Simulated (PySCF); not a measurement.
A structure optimised at PBE-D3(BJ)/def2-SVP, used in a PySCF frequency run:

```xyz
6

Sb     0.0323    -0.6083     1.0680
F      0.2656    -2.4568     0.4078
Te     1.9233     0.6907    -0.5296
H      3.1587    -0.1662     0.2315
Te    -2.0024     0.3295    -0.6061
H     -3.0815     0.2542     0.6855
```
Charge 0, spin multiplicity 1.

### Question
Write its SMILES and formula.

### Answer
[F][Sb]([TeH])[TeH], FH₂SbTe₂

### Question
What are its rotational constants (standard atomic weights)?

### Answer
1.1157, 0.47422, 0.35853 GHz
